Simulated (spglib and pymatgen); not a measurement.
Space group Imma (No. 74); a = 5.187 Å, b = 5.314 Å, c = 7.370 Å, α = β = γ = 90.00°

```
atom  site  symmetry       x       y       z
----  ----  --------  ------  ------  ------
Zr      4e       mm2  0.0000  0.2500  0.1230
Cr      4d     .2/m.  0.2500  0.2500  0.7500
Mo      4b     2/m..  0.0000  0.0000  0.5000
```

### Question
Generate every atomic position in the conventional cell.

### Answer
12 atoms, in fractional coordinates:

```tsv
atom	x	y	z
Zr	0.0000	0.2500	0.1230
Zr	0.0000	0.7500	0.8770
Zr	0.5000	0.2500	0.3770
Zr	0.5000	0.7500	0.6230
Cr	0.2500	0.2500	0.7500
Cr	0.2500	0.7500	0.2500
Cr	0.7500	0.2500	0.7500
Cr	0.7500	0.7500	0.2500
Mo	0.0000	0.0000	0.5000
Mo	0.0000	0.5000	0.5000
Mo	0.5000	0.0000	0.0000
Mo	0.5000	0.5000	0.0000
```

The structure is the DFT-relaxed one (GGA, GGA+U or r2SCAN) of Materials Project entry mp-1215269. Analysis: spglib and pymatgen, 0.01 Å.
